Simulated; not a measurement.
A model phase of CoSi is cubic.

Simulated powder pattern, Cu Kα, λ = 1.54184 Å (kinematic, ideal powder, no thermal factors, no anomalous dispersion; the 18 strongest lines at most, above 1 %, up to 2θ = 90°):

| 2θ (°) | I/Imax (%) |
|---|---|
| 33.29 | 28 |
| 38.62 | 100 |
| 55.77 | 65 |
| 66.52 | 9.1 |
| 69.89 | 21 |
| 82.82 | 9.6 |

### Question
Assign Miller indices and find the cell.

### Answer
With 1/d² = (h² + k² + l²)/a², the values of sin²θ stand in the ratios 3 : 4 : 8 : 11 : 12 : 16. Centring F, a = 4.6622 Å, b = 4.6622 Å, c = 4.6622 Å, α = 90.00°, β = 90.00°, γ = 90.00°. Lines: 33.29° (111), 38.62° (200), 55.77° (220), 66.52° (311), 69.89° (222), 82.82° (400). The structure behind the pattern has space group Fm-3m (No. 225); the lines alone need not fix it.

Relaxed structure: PBE, not spin-polarised, no dispersion term. This is a model phase: the elements were set into a structure type, and it need not exist. Worked out with spglib and pymatgen to 0.01 Å.
